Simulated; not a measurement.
A self-consistent single point of Co₃Sn₂S₂ (R-3m, 7 atoms in the cell) with the unnamed code

Computed with LDA (PW92), PAW files made with PBE (plane waves; the unnamed code).

The input file:

Input for a build of the unnamed code from before 0.2:
```yaml
crystal:
  lattice:
    - [2.68118000, 1.54798000, 4.33915700]
    - [-2.68118000, 1.54798000, 4.33915700]
    - [0.00000000, -3.09596000, 4.33915700]
  atoms:
    - { symbol: Co, position: [0.50000000, 0.00000000, 0.00000000], spin: 3.0 }
    - { symbol: Co, position: [0.00000000, 0.50000000, 0.00000000], spin: 3.0 }
    - { symbol: Co, position: [0.00000000, 0.00000000, 0.50000000], spin: 3.0 }
    - { symbol: Sn, position: [0.50000000, 0.50000000, 0.50000000] }
    - { symbol: Sn, position: [0.00000000, 0.00000000, 0.00000000] }
    - { symbol: S, position: [0.71953600, 0.71953600, 0.71953600] }
    - { symbol: S, position: [0.28046400, 0.28046400, 0.28046400] }
kpoints:
  mp_grid:
    grid: [4, 4, 4]
hamiltonian:
  xc: lda
  pseudopotentials:
    paw: { folder: ./paw }
    kind: paw
magnetization:
  spin_polarized: true
scf:
  occupations:
    method: fermi_dirac
    width: 0.136
output:
  forces: true
  eigenvalues: true
  stress: true
```

Log, with long lists cut:

```
WARN basis.ecutwfc = 420 eV, the default
WARN dft: RAYON_NUM_THREADS=1 ignored (pool sized by the plan → 1); use --threads N
scf.n_bands auto-derived: 61 (N_el = 91.0; filled up to band 46; 60 by the electrons, moments and atoms)
Pseudopotentials: kind: paw
Pseudopotential: Co, paw, valence charge 17
Pseudopotential: Sn, paw, valence charge 14
Pseudopotential: S, paw, valence charge 6
Crystal: 7 atoms, lattice volume = 108.056 Å³
Basis set: ecut = 420 eV, 2097 PW (Γ)
Bands: 61, of which v1, the nominal top of the filled ones, is band 46 counted from 1 (45 counted from 0)
Symmetry: 12 space group operations
Space group: R-3m (ITA 166), of the structure as read, at distance tolerance 4.8e-5 Å
Magnetic group: BNS 166.97 (UNI 1327), of the structure as read, at distance tolerance 4.8e-5 Å
k-points: 13 of 64
PAW frozen core: Co, regenerated for the run's functional, and the local potential with it
PAW frozen core: Sn, regenerated for the run's functional, and the local potential with it
PAW frozen core: S, regenerated for the run's functional, and the local potential with it
Initial density: superposition of atomic densities (chi_scale 0.1, normalization cell, long waves kept (reshape's long-wave potential 0.01 eV rms))
Starting moments: Σ|m| = 9 μB on 3 of 7 sites
Initial wavefunctions: pseudopotential atomic-orbital guess
Eigensolver: davidson
Functional: x = slater, c = lda
SCF iter   1: F=—  HF=-28686.540938 eV  |F-HF|=—  |Δ(HF+E_count)|=         —  Δρ=2.07e-1 (↑1.48e-1 ↓2.07e-1)  dr2=9.66e0  dr2_m=3.07e1  M=1.382 μB ∫|m|=1.916 μB  β_m=0.30  ethr=3.10e-3  ⟨swp⟩=8.5  Hψ=7360  notcnv=0  defer=13
Mixer restart at iter 1: flushing history
all-band conjugate gradients solve this SCF's bands
preconditioner: auto → Kerker (q_TF=auto, 2.651 Å⁻¹)
spin=Collinear: Kerker preconditioning applied to the charge; magnetization (m = ρ↑ − ρ↓) channel mixes plain (no charge-response kernel on spin).
SCF iter   2: F=—  HF=-28688.695106 eV  |F-HF|=—  |Δ(HF+E_count)|=    2.15e0  Δρ=1.56e-1 (↑1.13e-1 ↓1.56e-1)  dr2=7.19e0  dr2_m=1.76e1  M=1.080 μB ∫|m|=1.532 μB  β_m=0.65  ethr=3.10e-3  ⟨swp⟩=2.3  Hψ=2305  notcnv=0  defer=76
   [... lines left out ...]
SCF iter  11: F=—  HF=-28689.927788 eV  |F-HF|=—  |Δ(HF+E_count)|=   1.49e-6  Δρ=1.80e-5 (↑4.02e-6 ↓1.80e-5)  dr2=4.13e-7  dr2_m=6.67e-8  M=0.000 μB ∫|m|=0.000 μB  β_m=0.93  ethr=1.93e-8  ⟨swp⟩=2.2  Hψ=2222  notcnv=0  defer=64
SCF iter  12: F=—  HF=-28689.927788 eV  |F-HF|=—  |Δ(HF+E_count)|=   1.44e-8  Δρ=1.08e-5 (↑4.68e-6 ↓1.08e-5)  dr2=2.21e-7  dr2_m=9.90e-9  M=0.000 μB ∫|m|=0.000 μB  β_m=0.96  ethr=4.54e-10  ⟨swp⟩=2.0  Hψ=2391  notcnv=0  defer=64
SCF iter  13: F=—  HF=-28689.927788 eV  |F-HF|=—  |Δ(HF+E_count)|=   3.66e-9  Δρ=1.60e-6 (↑1.60e-6 ↓6.26e-7)  dr2=5.86e-9  dr2_m=3.12e-10  M=0.000 μB ∫|m|=0.000 μB  β_m=0.97  ethr=2.43e-10  ⟨swp⟩=2.0  Hψ=1916  notcnv=0  defer=64
SCF iter  14: F=-28689.927788 eV  HF=-28689.927788 eV  |F-HF|=1.40e-8  |Δ(HF+E_count)|=   3.71e-9  Δρ=2.05e-6 (↑2.05e-6 ↓1.69e-6)  dr2=1.43e-8  dr2_m=3.45e-11  M=0.000 μB ∫|m|=0.000 μB  ethr=6.44e-12  ⟨swp⟩=9.9  Hψ=6532  notcnv=0
SCF 1 converged in 14 iterations: F = -28689.927788 eV  dr2 = 1.43e-8
WARN: the starting moments were not kept: the SCF closed with an absolute magnetisation of 2.7e-5 μB, where they sum to 9 μB in size (3 sites) …
SCF converged after 14 iterations
Magnetization: 0.0000 μB (45.5000 up, 45.5000 down)
Absolute magnetization: 0.0000 μB (∫|ρ↑−ρ↓|, with the PAW one-centre terms)
Spin contamination: 0.0000 ħ² per cell (⟨S²⟩ above its minimum at these occupations)
Per-site moments (μB) at R_I (Å): [(7.656026656205935e-6, 0.8838143624309468), (7.656026656411212e-6, 0.8838143624309468), (7.656026656145694e-6, 0.8838143624309468), (-1.3035362281524762e-7, 1.1059867518769722), (-3.0600362353103664e-7, [...]
Free energy (F): -28689.927788 eV
Harris-Foulkes:  -28689.927788 eV  (|F-HF|=1.40e-8)
Internal energy: -28689.650313 eV  (E = F + TS)
E sigma→0 (E₀):  -28689.789051 eV
Entropy (-TS):   -0.277475 eV (-39.639 meV/atom)
Fermi energy:    13.875826 eV
--- Per-component energies (eV) ---
  E_band       = -970.274223
  E_kinetic    = 1444.952044
  E_local      = -13206.470793  (includes V_loc(G=0)·N_el)
  E_nonlocal   = 1700.114906
  E_hartree    = 6074.382255
  E_xc         = -706.227517
  E_vxc        = -689.966836  (∫ρ·V_xc dr)
  E_paw        = -14145.702238  (= ΣΔE_a)
  E_vpaw       = -2367.685423  (= ΣTr[D̂ρ^β])
  E_aug_tail   = 0.000476  (compensation charges beyond the density's cutoff)
  E_ewald      = -9853.110378
  E_core_change = 2.410931  (= ΣΔE_core)
  E_smearing   = -0.277475  (= −TS)
  E_closure    = -0.000000  (closes the sum)
   [... lines left out ...]
--- Stress (GPa, compression-positive) ---
       -7.263123       0.000000      -0.000000
        0.000000      -7.263123       0.000000
       -0.000000       0.000000      -6.493336
  P = ⅓ Tr σ = -7.0065 GPa (-70.065 kbar)
  The stress holds the Pulay correction. Without it, at fixed plane waves, as pw.x and ABINIT print it: P = -7.0712 GPa
--- Band table (eV; the first three rows and the last of 26) ---
  k-point 0 ↑: bands = ["-80.1863", "-80.1749", "-80.1749", "-44.3228", "-44.2536", "-44.2536", "-43.7965", "-43.7586", "-43.7586", "-43.7075", "-43.7075", "-43.6761", "-7.6799", "-7.6799", "-7.6491", "-7.6214", "-7.6214", "-7.5710", "-7.5494", [...]
  k-point 1 ↑: bands = ["-80.1848", "-80.1763", "-80.1749", "-44.3135", "-44.2618", "-44.2533", "-43.7912", "-43.7614", "-43.7555", "-43.7114", "-43.7061", "-43.6811", "-7.6775", "-7.6765", "-7.6444", "-7.6137", "-7.6116", "-7.5711", "-7.5552", [...]
  k-point 2 ↑: bands = ["-80.1825", "-80.1787", "-80.1749", "-44.2990", "-44.2753", "-44.2530", "-43.7834", "-43.7667", "-43.7521", "-43.7153", "-43.7033", "-43.6876", "-7.6749", "-7.6731", "-7.6396", "-7.6031", "-7.5991", "-7.5710", "-7.5644", [...]
  k-point 12 ↓: bands = ["-80.1863", "-80.1748", "-80.1748", "-44.3228", "-44.2536", "-44.2536", "-43.7968", "-43.7587", "-43.7587", "-43.7075", "-43.7075", "-43.6761", "-7.6716", "-7.6716", "-7.6457", "-7.5940", "-7.5940", "-7.5682", "-7.5629", [...]
```

The run converged in 14 iterations.

The starting cell comes from a database of computed structures (which also holds hypothetical and non-ambient phases and stackings), without a prior relaxation at this level. The starting moments vanished: the run ended non-magnetic, which need not be the lowest state. The program warned that a starting moment was not kept. With a pressure of about -7 GPa the cell is away from its equilibrium volume at this level. The unnamed code's pressure includes its estimate of the finite-basis (Pulay) stress.
